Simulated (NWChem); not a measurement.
```tsv
	SMILES	formula	geometry optimised at
A	C[O][Be][SiH3]	CH6BeOSi	PBE0/def2-SVP
B	C[O][Be][O][SiH3]	CH6BeO2Si	PBE0/def2-SVP
C	N#CO[Si@@H](O)F	CH2FNO2Si	B3LYP/6-31G* (spherical d)
D	OB([SiH3])[SiH3]	BSi2H7O	PBE-D3(BJ)/def2-SVP
```

Task: Rank by dipole moment, lowest first, as NWChem gives it at TPSS/6-311++G**. Flexible species stand in one conformer each, which need not be the lowest.

Result: B (1.36 D), D (1.76 D), A (2.39 D), C (4.33 D)
